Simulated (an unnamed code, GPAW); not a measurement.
# Geometry or basis: what sets the conductance of methoxybenzenedithiol between two Al chains

Wanted: T(E) of methoxybenzenedithiol between two Al chains at a relaxed geometry in two programs, beside the unrelaxed structure.

Main program and level: GPAW 26.7.0 and the unnamed code; unnamed-code plane waves; relaxation of the junction with the lead ends held; PAW set soft_1, in the first sound run; inputs show where later runs differ.

**1. The structure**

The cell holds 30 atoms: 14 Al, 2 S, 6 H, 7 C and 1 O. Its edges and angles: a = 12.937 Å, b = 9.269 Å, c = 40.037 Å, α = 90.0°, β = 90.0°, γ = 90.0°. Regions: left lead, 7 atoms (7 Al); channel, 16 atoms (2 S, 6 H, 7 C and 1 O); right lead, 7 atoms (7 Al). Vacuum lies along a and b. The structure is stacked along c, and the current runs across the ab planes.

**2. Relaxing the atoms**

Transmission follows bond lengths closely, so the atoms between the held lead ends are relaxed first, from a slightly shaken start that lets symmetry break.

Input file input.yaml:

```yaml
crystal:
  lattice:
    - [12.9367333606, 0.0, 0.0]
    - [0.0, 9.2688486404, 0.0]
    - [0.0, 0.0, 40.0373880433]
  atoms:
    - { symbol: Al, position: [0.5, 0.5, 0.0299719852] }
    - { symbol: Al, position: [0.5, 0.5, 0.0899159555] }
    - { symbol: Al, position: [0.5, 0.5, 0.1498599258] }
    - { symbol: Al, position: [0.5, 0.5, 0.2098038961] }
    - { symbol: Al, position: [0.5, 0.5, 0.2697478664] }
    - { symbol: Al, position: [0.5036515582, 0.5024057467, 0.3289650994] }
    - { symbol: Al, position: [0.4995083663, 0.4990719562, 0.3914059666] }
    - { symbol: S, position: [0.4055055248, 0.6093711376, 0.4289684823] }
    - { symbol: H, position: [0.6255442155, 0.5819651842, 0.4504107695] }
    - { symbol: C, position: [0.4671531121, 0.5790613922, 0.4691966052] }
    - { symbol: C, position: [0.5741206611, 0.5757014452, 0.4731978573] }
    - { symbol: H, position: [0.320135757, 0.5732106715, 0.4942810536] }
    - { symbol: C, position: [0.3996767325, 0.5681373247, 0.4967541031] }
    - { symbol: C, position: [0.6162066891, 0.5468293296, 0.5030518355] }
    - { symbol: H, position: [0.7030575332, 0.5448858632, 0.5046105789] }
    - { symbol: C, position: [0.4463525712, 0.5468475449, 0.5278887867] }
    - { symbol: C, position: [0.5547489162, 0.5360415195, 0.5316015282] }
    - { symbol: H, position: [0.2552682976, 0.4566238048, 0.5420691513] }
    - { symbol: H, position: [0.2570093702, 0.6456860765, 0.5460096364] }
    - { symbol: C, position: [0.2830293737, 0.5451247636, 0.5560366255] }
    - { symbol: O, position: [0.3916264198, 0.5373973095, 0.5578291024] }
    - { symbol: S, position: [0.6202248359, 0.515695756, 0.5713112189] }
    - { symbol: H, position: [0.2522244396, 0.53011388, 0.5814276076] }
    - { symbol: Al, position: [0.5013471026, 0.498441138, 0.6122696194] }
    - { symbol: Al, position: [0.5003828763, 0.4958439976, 0.6691308087] }
    - { symbol: Al, position: [0.5, 0.5, 0.7302521336] }
    - { symbol: Al, position: [0.5, 0.5, 0.7901961039] }
    - { symbol: Al, position: [0.5, 0.5, 0.8501400742] }
    - { symbol: Al, position: [0.5, 0.5, 0.9100840445] }
    - { symbol: Al, position: [0.5, 0.5, 0.9700280148] }
kpoints:
  mp_grid: { grid: [1, 1, 2] }
hamiltonian:
  xc: pbe
  pseudopotentials: { kind: paw, paw: { folder: soft_1 } }
scf:
  occupations: { method: fermi_dirac, width: 0.1 }
relax:
  f_tol: 0.03
  max_steps: 80
  constraints: [{ sites: [0, 1, 2, 3, 4, 25, 26, 27, 28, 29] }]
```

The run is started by

```bash
> dft run input.yaml --threads 4 --pin off --max-ram 8192MiB --backend cpu --events-out ev --progress --plain --runs-dir out
```

Numbers of over 12 decimals in the logs are rounded to 6 here.

The log of the run:

```text
Engine: dft, aarch64-unknown-linux-gnu
Pseudopotentials: kind: paw
Pseudopotential: Al, paw, valence charge 3, recommended cutoff 420 eV (normal), soft_1/Al.paw
Pseudopotential: S, paw, valence charge 6, recommended cutoff 420 eV (normal), soft_1/S.paw
Pseudopotential: H, paw, valence charge 1, recommended cutoff 420 eV (normal), soft_1/H.paw
Pseudopotential: C, paw, valence charge 4, recommended cutoff 420 eV (normal), soft_1/C.paw
Pseudopotential: O, paw, valence charge 6, recommended cutoff 420 eV (normal), soft_1/O.paw
Functional definition: PBE
  parameter kappa = 0.804
  parameter beta = 0.066725
  exchange = pbe_x(kappa = kappa, mu = beta*pi^2/3)
  correlation = pbe_c(beta = beta)
Crystal: 30 atoms, lattice volume = 4800.828 Å³
Basis set: ecut = 420 eV, 93949 PW (Γ), exchange–correlation on 180×128×540 points (8 copies of the dense FFT grid, shifted against one another)
Bands: 77, of which v1, the nominal top of the filled ones, is band 47 counted from 1 (46 counted from 0)
Symmetry: 1 space group operations
Space group: P1 (ITA 1), of the structure as read, at distance tolerance 1.7e-4 Å
k-points: 2
Non-local potential: Al, projectors of the file, l = 0: 2, l = 1: 2, l = 2: 1
Non-local potential: S, projectors of the file, l = 0: 2, l = 1: 2, l = 2: 1
Non-local potential: H, projectors of the file, l = 0: 2, l = 1: 1
Non-local potential: C, projectors of the file, l = 0: 2, l = 1: 2, l = 2: 1
Non-local potential: O, projectors of the file, l = 0: 2, l = 1: 2, l = 2: 1
PAW form: soft (Blöchl's): semilocal exchange-correlation on the pseudo side does not see the compensation charge
PAW one-centre angular grid: Al, 110 points (default); XC on 64 Gauss nodes
PAW one-centre angular grid: S, 110 points (default); XC on 64 Gauss nodes
PAW one-centre angular grid: H, 110 points (default); XC on 64 Gauss nodes
PAW one-centre angular grid: C, 110 points (default); XC on 64 Gauss nodes
PAW one-centre angular grid: O, 110 points (default); XC on 64 Gauss nodes
Initial density: superposition of atomic densities (neutral atoms: chi_scale 0, normalization atom)
Initial wavefunctions: pseudopotential atomic-orbital guess
Functional: x = pbe(κ = 0.804, μ = 0.219515), c = pbe(β = 0.066725)
SCF iter   1: F=—  HF=-11733.196897 eV  |F-HF|=—  |Δ(HF+E_count)|=         —  Δρ=2.64e-2  dr2=7.73e1  ethr=3.10e-3  ⟨swp⟩=10.0  Hψ=916  notcnv=0  defer=1
preconditioner: auto → LDOS  [metal: Δε(μ)=0.053 eV  Ē_g=5.623 eV  σ=0.100 eV  W_gap=0.13  n_scr=214 (ndim 8)  ℏωp=4.0 eV  f_vac=0.688  D(μ)=27.90/eV (n_scr^D=90)  β→1.0]
SCF iter   2: F=—  HF=-11722.866358 eV  |F-HF|=—  |Δ(HF+E_count)|=    1.03e1  Δρ=1.32e-2  dr2=9.97e0  ethr=3.10e-3  ⟨swp⟩=7.0  Hψ=620  notcnv=0  defer=15
SCF iter   3: F=—  HF=-11722.137408 eV  |F-HF|=—  |Δ(HF+E_count)|=   7.29e-1  Δρ=6.29e-3  dr2=2.47e0  ethr=3.10e-3  ⟨swp⟩=11.5  Hψ=640  notcnv=0  defer=8
SCF iter   4: F=—  HF=-11721.561914 eV  |F-HF|=—  |Δ(HF+E_count)|=   5.75e-1  Δρ=1.58e-3  dr2=3.23e-1  ethr=2.62e-3  ⟨swp⟩=5.0  Hψ=367  notcnv=0  defer=4
SCF iter   5: F=—  HF=-11721.542136 eV  |F-HF|=—  |Δ(HF+E_count)|=   1.98e-2  Δρ=7.07e-4  dr2=1.01e-1  ethr=3.43e-4  ⟨swp⟩=3.5  Hψ=309  notcnv=0  defer=3
SCF iter   6: F=—  HF=-11721.548916 eV  |F-HF|=—  |Δ(HF+E_count)|=   6.78e-3  Δρ=6.90e-4  dr2=5.58e-2  ethr=1.08e-4  ⟨swp⟩=3.5  Hψ=313  notcnv=0  defer=3
SCF iter   7: F=—  HF=-11721.539793 eV  |F-HF|=—  |Δ(HF+E_count)|=   9.12e-3  Δρ=2.22e-4  dr2=7.63e-3  ethr=5.94e-5  ⟨swp⟩=3.5  Hψ=261  notcnv=0  defer=3
SCF iter   8: F=—  HF=-11721.539660 eV  |F-HF|=—  |Δ(HF+E_count)|=   1.34e-4  Δρ=1.08e-4  dr2=1.71e-3  ethr=8.12e-6  ⟨swp⟩=3.5  Hψ=228  notcnv=0  defer=3
SCF iter   9: F=—  HF=-11721.539877 eV  |F-HF|=—  |Δ(HF+E_count)|=   2.17e-4  Δρ=6.35e-5  dr2=5.12e-4  ethr=1.82e-6  ⟨swp⟩=2.0  Hψ=216  notcnv=0  defer=2
SCF iter  10: F=—  HF=-11721.539856 eV  |F-HF|=—  |Δ(HF+E_count)|=   2.02e-5  Δρ=2.97e-5  dr2=1.56e-4  ethr=5.45e-7  ⟨swp⟩=2.0  Hψ=232  notcnv=0  defer=2
SCF iter  11: F=—  HF=-11721.539853 eV  |F-HF|=—  |Δ(HF+E_count)|=   3.27e-6  Δρ=1.56e-5  dr2=3.47e-5  ethr=1.65e-7  ⟨swp⟩=3.0  Hψ=260  notcnv=0  defer=2
SCF iter  12: F=-11721.539861 eV  HF=-11721.539864 eV  |F-HF|=2.56e-6  |Δ(HF+E_count)|=   1.09e-5  Δρ=6.53e-6  dr2=5.53e-6  ethr=2.39e-8  ⟨swp⟩=5.0  Hψ=479  notcnv=0
SCF 1 converged in 12 iterations: F = -11721.539861 eV  dr2 = 5.53e-6
  greatest PAW one-centre occupation: 0.858 electrons in one spin orbital (limit 2), on the O atom at site 20 (counted from 0), in its partial waves of l = 0
relax step   1: F+E_penalty+E_count = -11721.53986147 eV  Δ(F+E_penalty+E_count) = +0.000e0 eV  max|allowed force component| = 3.146e0 eV/Å  Δτ_max = 0.0000 Å  (12 SCF iters, dr2 threshold 2.25e-5 eV, accepted)
Initial density: handed on by an earlier stage of this run
Initial wavefunctions: those handed on with the density
iter 1 solved again at ethr=1.52e-3 eV; its pass at ethr=3.10e-3 eV (dr2=1.43e0 eV) is discarded
SCF iter   1: F=—  HF=-11722.260254 eV  |F-HF|=—  |Δ(HF+E_count)|=         —  Δρ=2.49e-3  dr2=1.34e0  ethr=1.52e-3  ⟨swp⟩=2.5  Hψ=602  notcnv=0  defer=3
preconditioner: auto → LDOS  [metal: Δε(μ)=0.117 eV  Ē_g=6.048 eV  σ=0.100 eV  W_gap=0.28  n_scr=214 (ndim 8)  ℏωp=4.5 eV  f_vac=0.720  D(μ)=21.08/eV (n_scr^D=62)  β→1.0]
SCF iter   2: F=—  HF=-11722.191957 eV  |F-HF|=—  |Δ(HF+E_count)|=   6.83e-2  Δρ=1.37e-3  dr2=2.23e-1  ethr=1.42e-3  ⟨swp⟩=4.5  Hψ=300  notcnv=0  defer=4
SCF iter   3: F=—  HF=-11722.166909 eV  |F-HF|=—  |Δ(HF+E_count)|=   2.50e-2  Δρ=6.14e-4  dr2=3.77e-2  ethr=2.37e-4  ⟨swp⟩=3.5  Hψ=329  notcnv=0  defer=3
SCF iter   4: F=—  HF=-11722.160826 eV  |F-HF|=—  |Δ(HF+E_count)|=   6.08e-3  Δρ=1.97e-4  dr2=6.95e-3  ethr=4.01e-5  ⟨swp⟩=3.5  Hψ=266  notcnv=0  defer=3
SCF iter   5: F=—  HF=-11722.160494 eV  |F-HF|=—  |Δ(HF+E_count)|=   3.32e-4  Δρ=1.01e-4  dr2=1.60e-3  ethr=7.39e-6  ⟨swp⟩=3.0  Hψ=261  notcnv=0  defer=3
SCF iter   6: F=—  HF=-11722.160458 eV  |F-HF|=—  |Δ(HF+E_count)|=   3.66e-5  Δρ=5.13e-5  dr2=3.01e-4  ethr=1.71e-6  ⟨swp⟩=2.0  Hψ=230  notcnv=0  defer=2
SCF iter   7: F=-11722.160421 eV  HF=-11722.160449 eV  |F-HF|=2.72e-5  |Δ(HF+E_count)|=   9.01e-6  Δρ=2.30e-5  dr2=6.47e-5  ethr=1.06e-7  ⟨swp⟩=3.0  Hψ=599  notcnv=0
SCF 2 converged in 7 iterations: F = -11722.160421 eV  dr2 = 6.47e-5
  greatest PAW one-centre occupation: 0.857 electrons in one spin orbital (limit 2), on the S atom at site 21 (counted from 0), in its partial waves of l = 0
[...]
relax step  10: F+E_penalty+E_count = -11723.07006475 eV  Δ(F+E_penalty+E_count) = -1.269e-2 eV  max|allowed force component| = 5.869e-2 eV/Å  Δτ_max = 0.1487 Å  (11 SCF iters, accepted)
relax step  11: F+E_penalty+E_count = -11723.07984186 eV  Δ(F+E_penalty+E_count) = -9.777e-3 eV  max|allowed force component| = 1.098e-1 eV/Å  Δτ_max = 0.1948 Å  (10 SCF iters, dr2 threshold 9.96e-7 eV, accepted)
relax step  12: F+E_penalty+E_count = -11723.08652200 eV  Δ(F+E_penalty+E_count) = -6.680e-3 eV  max|allowed force component| = 1.161e-1 eV/Å  Δτ_max = 0.1571 Å  (8 SCF iters, dr2 threshold 1.21e-5 eV, accepted)
relax step  13: F+E_penalty+E_count = -11723.09256834 eV  Δ(F+E_penalty+E_count) = -6.046e-3 eV  max|allowed force component| = 9.282e-2 eV/Å  Δτ_max = 0.1592 Å  (8 SCF iters, dr2 threshold 1.35e-5 eV, accepted)
relax step  14: F+E_penalty+E_count = -11723.09632098 eV  Δ(F+E_penalty+E_count) = -3.753e-3 eV  max|allowed force component| = 6.847e-2 eV/Å  Δτ_max = 0.1591 Å  (8 SCF iters, dr2 threshold 5.50e-6 eV, accepted)
relax step  15: F+E_penalty+E_count = -11723.09816328 eV  Δ(F+E_penalty+E_count) = -1.842e-3 eV  max|allowed force component| = 1.031e-1 eV/Å  Δτ_max = 0.1503 Å  (9 SCF iters, dr2 threshold 2.55e-6 eV, accepted)
relax step  16: F+E_penalty+E_count = -11723.09999913 eV  Δ(F+E_penalty+E_count) = -1.836e-3 eV  max|allowed force component| = 3.678e-2 eV/Å  Δτ_max = 0.0304 Å  (6 SCF iters, dr2 threshold 5.79e-6 eV, accepted)
SCF iter   1: F=—  HF=-11723.104107 eV  |F-HF|=—  |Δ(HF+E_count)|=         —  Δρ=9.43e-4  dr2=1.99e-2  ethr=1.68e-4  ⟨swp⟩=2.0  Hψ=345  notcnv=0  defer=3
preconditioner: auto → LDOS  [metal: Δε(μ)=0.092 eV  Ē_g=5.875 eV  σ=0.100 eV  W_gap=0.23  n_scr=214 (ndim 8)  ℏωp=4.5 eV  f_vac=0.718  D(μ)=18.79/eV (n_scr^D=46)  β→1.0]
SCF iter   2: F=—  HF=-11723.102800 eV  |F-HF|=—  |Δ(HF+E_count)|=   1.31e-3  Δρ=3.81e-4  dr2=6.79e-3  ethr=2.12e-5  ⟨swp⟩=3.0  Hψ=250  notcnv=0  defer=3
SCF iter   3: F=—  HF=-11723.101223 eV  |F-HF|=—  |Δ(HF+E_count)|=   1.58e-3  Δρ=2.08e-4  dr2=1.86e-3  ethr=7.22e-6  ⟨swp⟩=3.0  Hψ=225  notcnv=0  defer=3
SCF iter   4: F=—  HF=-11723.100757 eV  |F-HF|=—  |Δ(HF+E_count)|=   4.65e-4  Δρ=3.17e-5  dr2=6.89e-5  ethr=1.98e-6  ⟨swp⟩=2.0  Hψ=221  notcnv=0  defer=3
SCF iter   5: F=—  HF=-11723.100606 eV  |F-HF|=—  |Δ(HF+E_count)|=   1.51e-4  Δρ=1.13e-5  dr2=1.43e-5  ethr=7.33e-8  ⟨swp⟩=2.0  Hψ=235  notcnv=0  defer=3
SCF iter   6: F=—  HF=-11723.100605 eV  |F-HF|=—  |Δ(HF+E_count)|=   7.81e-7  Δρ=4.50e-6  dr2=2.87e-6  ethr=1.52e-8  ⟨swp⟩=2.0  Hψ=212  notcnv=0  defer=3
SCF iter   7: F=—  HF=-11723.100606 eV  |F-HF|=—  |Δ(HF+E_count)|=   6.47e-7  Δρ=2.40e-6  dr2=1.01e-6  ethr=3.05e-9  ⟨swp⟩=2.0  Hψ=207  notcnv=0  defer=3
SCF iter   8: F=—  HF=-11723.100606 eV  |F-HF|=—  |Δ(HF+E_count)|=   1.59e-7  Δρ=9.64e-7  dr2=1.53e-7  ethr=1.07e-9  ⟨swp⟩=2.0  Hψ=205  notcnv=0  defer=3
SCF iter   9: F=-11723.100606 eV  HF=-11723.100606 eV  |F-HF|=2.42e-8  |Δ(HF+E_count)|=   1.70e-8  Δρ=6.08e-7  dr2=4.06e-8  ethr=1.06e-10  ⟨swp⟩=5.0  Hψ=514  notcnv=0
SCF 17 converged in 9 iterations: F = -11723.100606 eV  dr2 = 4.06e-8
relax step  17: F+E_penalty+E_count = -11723.10060627 eV  Δ(F+E_penalty+E_count) = -6.071e-4 eV  max|allowed force component| = 2.458e-2 eV/Å  Δτ_max = 0.0337 Å  (9 SCF iters, accepted)
SCF converged after 9 iterations
Free energy (F): -11723.100606 eV
Harris-Foulkes:  -11723.100606 eV  (|F-HF|=2.42e-8)
Internal energy: -11722.484624 eV  (E = F + TS)
E sigma→0 (E₀):  -11722.792615 eV
Entropy (-TS):   -0.615983 eV (-20.533 meV/atom)
Fermi energy:    -3.122442 eV
--- Per-component energies (eV) ---
  E_band       = -899.019663
  E_kinetic    = 1336.600462
  E_local      = -16682.912382  (includes V_loc(G=0)·N_el)
  E_nonlocal   = 441.659486
  E_hartree    = 7627.043605
  E_xc         = -1113.574727
  E_vxc        = -1075.969962  (∫ρ·V_xc dr)
  E_paw        = -8656.739389  (= ΣΔE_a)
  E_vpaw       = -172.477758  (= ΣTr[D̂ρ^β])
  E_aug_tail   = -0.005746  (compensation charges beyond the density's cutoff)
  E_ewald      = 5325.444068
  E_smearing   = -0.615983  (= −TS)
  E_closure    = -0.000000  (closes the sum)
  Σ components = -11723.100606   (vs F -11723.100606, Δ=0.00e0)
--- Forces (eV/Å), atoms counted from 1 ---
  atom   1  Al    -0.01195204     0.00035508    -0.01943974
  atom   2  Al    -0.01186379     0.00544882    -0.04686276
  atom   3  Al     0.05875733    -0.01781875     0.00493931
  atom   4  Al    -0.11073705     0.03068396    -0.22621228
  atom   5  Al     0.07360634    -0.01403967     0.87660852
  atom   6  Al     0.00164780    -0.00177133     0.00251229
  atom   7  Al    -0.00909653     0.00396953     0.00797522
  atom   8  S      0.01446173     0.00209198     0.00301427
  atom   9  H      0.00298747     0.00006990    -0.00116255
  atom  10  C     -0.00939774    -0.01421913    -0.02139849
  atom  11  C      0.00299731     0.00400639    -0.00173012
  atom  12  H     -0.00402615    -0.00027508    -0.00310313
  atom  13  C      0.01290859     0.00584197     0.00394402
  atom  14  C     -0.00785716    -0.00124144    -0.00950768
  atom  15  H      0.00241148    -0.00074681     0.00227740
  atom  16  C     -0.02457939    -0.00128847     0.01781981
  atom  17  C      0.01983892     0.00027060     0.00970380
  atom  18  H     -0.00116058    -0.00292472    -0.00291121
  atom  19  H     -0.00111557    -0.00209108    -0.00157176
  atom  20  C      0.00709110     0.00213061     0.00175387
  atom  21  O      0.00421674    -0.00333244    -0.01270498
  atom  22  S     -0.00494789    -0.00074996    -0.00836326
  atom  23  H     -0.00062749    -0.00097759     0.00162504
  atom  24  Al    -0.00150843     0.00056825    -0.00046698
  atom  25  Al     0.00233288    -0.00033283    -0.00124280
  atom  26  Al    -0.10323238     0.00357305    -1.07247427
  atom  27  Al     0.14503966     0.00698729     0.37431866
  atom  28  Al    -0.06813614    -0.00485786     0.03667271
  atom  29  Al     0.00671789     0.00253803     0.04552612
  atom  30  Al     0.01516676    -0.00180104     0.04040936
  max |Σ_I F_I| component: 6.73e-5 eV/Å
--- Relaxed structure (17 steps of the walk, 17 accepted, 0 SCFs on fresh bases) ---
  F+E_penalty+E_count = -11723.10060627 eV   max|allowed force component| = 2.458e-2 eV/Å
  atoms:
    - { symbol: Al, position: [0.5, 0.5, 0.0299719852] }
    - { symbol: Al, position: [0.5, 0.5, 0.0899159555] }
    - { symbol: Al, position: [0.5, 0.5, 0.1498599258] }
    - { symbol: Al, position: [0.5, 0.5, 0.2098038961] }
    - { symbol: Al, position: [0.5, 0.5, 0.2697478664] }
    - { symbol: Al, position: [0.432982, 0.526518, 0.331199] }
    - { symbol: Al, position: [0.530546, 0.498895, 0.390255] }
    - { symbol: S, position: [0.428739, 0.544015, 0.435944] }
    - { symbol: H, position: [0.655818, 0.540106, 0.451792] }
    - { symbol: C, position: [0.502741, 0.532801, 0.473537] }
    - { symbol: C, position: [0.611106, 0.534122, 0.474865] }
    - { symbol: H, position: [0.363296, 0.525455, 0.503097] }
    - { symbol: C, position: [0.447378, 0.526458, 0.503878] }
    - { symbol: C, position: [0.662836, 0.528827, 0.505337] }
    - { symbol: H, position: [0.747082, 0.530041, 0.505837] }
    - { symbol: C, position: [0.500666, 0.522477, 0.534115] }
    - { symbol: C, position: [0.609050, 0.523262, 0.535733] }
    - { symbol: H, position: [0.309267, 0.422901, 0.553163] }
    - { symbol: H, position: [0.309977, 0.617491, 0.554581] }
    - { symbol: C, position: [0.339350, 0.518307, 0.566129] }
    - { symbol: O, position: [0.451153, 0.517674, 0.565415] }
    - { symbol: S, position: [0.674962, 0.518840, 0.574371] }
    - { symbol: H, position: [0.318282, 0.514832, 0.592614] }
    - { symbol: Al, position: [0.542172, 0.512340, 0.610644] }
    - { symbol: Al, position: [0.610314, 0.510885, 0.675316] }
    - { symbol: Al, position: [0.5, 0.5, 0.7302521336] }
    - { symbol: Al, position: [0.5, 0.5, 0.7901961039] }
    - { symbol: Al, position: [0.5, 0.5, 0.850140] }
    - { symbol: Al, position: [0.5, 0.5, 0.910084] }
    - { symbol: Al, position: [0.5, 0.5, 0.970028] }
```

Run time: 4.3 min. Hardware: 4 threads of Arm Neoverse V1, shared host; peak memory 4.9 GiB; 17 min of CPU time.

Relaxation path:

```csv
step,energy less that of the first step (eV),largest force component (eV/Å)
1,0.0000,3.1460
2,-0.6206,1.0170
3,-0.9093,0.4471
4,-1.1229,0.4112
5,-1.2957,0.4319
6,-1.4042,0.3403
7,-1.4664,0.2361
8,-1.5026,0.0666
9,-1.5175,0.0358
10,-1.5302,0.0587
11,-1.5400,0.1098
12,-1.5467,0.1161
13,-1.5527,0.0928
14,-1.5565,0.0685
15,-1.5583,0.1031
16,-1.5601,0.0368
17,-1.5607,0.0246
```

The atoms that moved most (Å):

```csv
atom,dx,dy,dz,length
Al25,1.422,0.139,0.248,1.450
H23,0.855,-0.142,0.448,0.975
Al6,-0.914,0.223,0.089,0.945
H18,0.699,-0.313,0.444,0.885
C20,0.729,-0.249,0.404,0.869
O21,0.770,-0.183,0.304,0.848
H19,0.685,-0.261,0.343,0.810
H12,0.558,-0.443,0.353,0.795
```

Final coordinates:

```cif
data_structure
_symmetry_space_group_name_H-M 'P 1'
_symmetry_Int_Tables_number 1
_cell_length_a 12.9367
_cell_length_b 9.2688
_cell_length_c 40.0374
_cell_angle_alpha 90.000
_cell_angle_beta 90.000
_cell_angle_gamma 90.000
_cell_volume 4800.83
loop_
_atom_site_label
_atom_site_type_symbol
_atom_site_fract_x
_atom_site_fract_y
_atom_site_fract_z
_atom_site_occupancy
Al1 Al 0.50000 0.50000 0.02997 1
Al2 Al 0.50000 0.50000 0.08992 1
Al3 Al 0.50000 0.50000 0.14986 1
Al4 Al 0.50000 0.50000 0.20980 1
Al5 Al 0.50000 0.50000 0.26975 1
Al6 Al 0.43298 0.52652 0.33120 1
Al7 Al 0.53055 0.49889 0.39026 1
S8 S 0.42874 0.54402 0.43594 1
H9 H 0.65582 0.54011 0.45179 1
C10 C 0.50274 0.53280 0.47354 1
C11 C 0.61111 0.53412 0.47486 1
H12 H 0.36330 0.52545 0.50310 1
C13 C 0.44738 0.52646 0.50388 1
C14 C 0.66284 0.52883 0.50534 1
H15 H 0.74708 0.53004 0.50584 1
C16 C 0.50067 0.52248 0.53411 1
C17 C 0.60905 0.52326 0.53573 1
H18 H 0.30927 0.42290 0.55316 1
H19 H 0.30998 0.61749 0.55458 1
C20 C 0.33935 0.51831 0.56613 1
O21 O 0.45115 0.51767 0.56541 1
S22 S 0.67496 0.51884 0.57437 1
H23 H 0.31828 0.51483 0.59261 1
Al24 Al 0.54217 0.51234 0.61064 1
Al25 Al 0.61031 0.51089 0.67532 1
Al26 Al 0.50000 0.50000 0.73025 1
Al27 Al 0.50000 0.50000 0.79020 1
Al28 Al 0.50000 0.50000 0.85014 1
Al29 Al 0.50000 0.50000 0.91008 1
Al30 Al 0.50000 0.50000 0.97003 1
```

This step gave:

- free energy: -11723.1006 eV
- smearing term TS: 0.6160 eV
- symmetry operations: 1

The relaxation lowered the energy of the cell by 1.56 eV.

[end of part 1 of 4]

[Logs are printed without paths, hosts, clocks, repeated set-up lines and the standing remarks that a program may print on its own settings, such as how far it seeks lower states.]

[Hosts, paths, dates, database ids (printed as entryN), source tags and the programs' standing remarks are cut or masked in the printed files.]
